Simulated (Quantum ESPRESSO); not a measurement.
```
K2TlAsF6
1.0
    0.00000     4.69300     4.69300
    4.69300     0.00000     4.69300
    4.69300     4.69300     0.00000
K Tl As F
2 1 1 6
Direct
  0.75000   0.75000   0.75000
  0.25000   0.25000   0.25000
  0.50000   0.50000   0.50000
  0.00000   0.00000   0.00000
  0.77992   0.22008   0.22008
  0.22008   0.77992   0.77992
  0.22008   0.77992   0.22008
  0.77992   0.22008   0.77992
  0.22008   0.22008   0.77992
  0.77992   0.77992   0.22008
```
The cell comes from the Materials Project (a computed structure). It is K2TlAsF6 in Fm-3m; whether this form has been observed was not checked. Stability against distortions was not tested.

A lattice sum over point charges, one formal value an element (K +1, Tl +1, As +3, F -1), with no Sternheimer factor, costs far less than a self-consistent run. Taken along the main axis of each site's self-consistent tensor, it gives:

```tsv
site	V along that axis, point charges (a.u.)
F (atoms 5, 6, 7, 8, 9, 10)	0.086
```

### Question
How do the values of a PBE PAW density (pw.x of a modified build of Quantum ESPRESSO, JTH datasets) with the all-electron reconstruction of Petrilli and co-workers compare?

### Answer
```
site  Vzz, PAW (a.u.)  PAW over point charges
----  ---------------  ----------------------
F               0.810                     9.5
```
  Cores are frozen. Against all-electron runs on small test molecules, this scheme's |Vzz| missed by −6 to +4 % (−29 % in KF) on F.
